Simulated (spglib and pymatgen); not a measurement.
```cif
data_Ru2Tc6
_chemical_formula_sum 'Tc6 Ru2'
_space_group_name_H-M_alt 'P63/mmc'
_space_group_IT_number 194
_space_group_name_Hall '-P 6c 2c'
_cell_length_a 5.47552
_cell_length_b 5.47552
_cell_length_c 4.33031
_cell_angle_alpha 90.000
_cell_angle_beta 90.000
_cell_angle_gamma 120.000
loop_
_atom_site_label
_atom_site_type_symbol
_atom_site_symmetry_multiplicity
_atom_site_Wyckoff_symbol
_atom_site_fract_x
_atom_site_fract_y
_atom_site_fract_z
_atom_site_occupancy
Tc1 Tc 6 h 0.16401 0.32803 0.25000 1
Ru1 Ru 2 d 0.66667 0.33333 0.25000 1
```

Which lines does a powder of this crystal give with Cu Kα radiation (λ = 1.54184 Å)?

Simulated powder pattern, Cu Kα, λ = 1.54184 Å (kinematic, ideal powder, no thermal factors, no anomalous dispersion; the 30 strongest lines at most, above 1 %, up to 2θ = 90°):

| 2θ (°) | I/Imax (%) | hkl |
|---|---|---|
| 37.95 | 25 | (2 0 -2 0) |
| 41.72 | 25 | (0002) |
| 43.52 | 100 | (2 0 -2 1) |
| 57.66 | 14 | (2 0 -2 2) |
| 68.55 | 16 | (2 2 -4 0) |
| 77.40 | 18 | (2 0 -2 3) |
| 81.13 | 2.6 | (4 0 -4 0) |
| 83.56 | 19 | (2 2 -4 2) |
| 84.79 | 14 | (4 0 -4 1) |

The structure is the DFT-relaxed one (GGA, GGA+U or r2SCAN) of Materials Project entry mp-861630. (spglib and pymatgen; tolerance 0.01 Å.)
